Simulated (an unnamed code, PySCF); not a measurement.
Bond stretch in CH (cation, charge +1), singlet.

- RMP2/6-31G* = restricted MP2 (frozen core)/6-31G*, spherical d run with PySCF
- CASSCF(4,5)/cc-pVTZ (unnamed code)
- RKS-B3LYP/LANL2DZ = PySCF with restricted B3LYP/LANL2DZ

Energies are in eV, each relative to the lowest point of its own curve near equilibrium.

```csv
R / Å,RMP2/6-31G*,"CASSCF(4,5)",RKS-B3LYP/LANL2DZ
0.85,2.028,2.051,2.360
0.92,0.945,1.002,1.196
0.97,0.473,0.534,0.665
1.03,0.145,0.195,0.268
1.07,0.036,0.071,0.114
1.10,0.000,0.021,0.044
1.14,0.000,0.000,0.000
1.18,0.045,0.022,0.002
1.20,0.082,0.046,0.018
1.28,0.296,0.209,0.150
1.35,0.544,0.414,0.332
1.43,0.865,0.687,0.584
1.55,1.371,1.130,1.004
1.70,1.989,1.675,1.541
1.89,2.695,2.286,2.184
2.06,3.242,2.732,2.696
2.32,3.932,3.228,3.350
2.51,4.331,3.467,3.731
2.82,4.813,3.698,4.202
3.06,5.061,—,4.461
3.44,5.272,—,4.727
4.00,5.294,—,4.911
4.52,5.138,—,4.961
```

At the longest distance, 4.52 Å, RMP2/6-31G* lies highest above its minimum (5.138 eV) and RKS-B3LYP/LANL2DZ lowest (4.961 eV).

The RMP2/6-31G* curve passes through a maximum at 4.00 Å and then falls by 0.156 eV up to the last usable point.

A dash means that the run gave no value there, or that the column was ended at a point which the program doubted or which failed a test of continuity chosen for this set; such a test can also cut sound points.

The restricted form behind RMP2/6-31G*, RKS-B3LYP/LANL2DZ keeps the bonding electrons paired and can't separate into open-shell fragments.
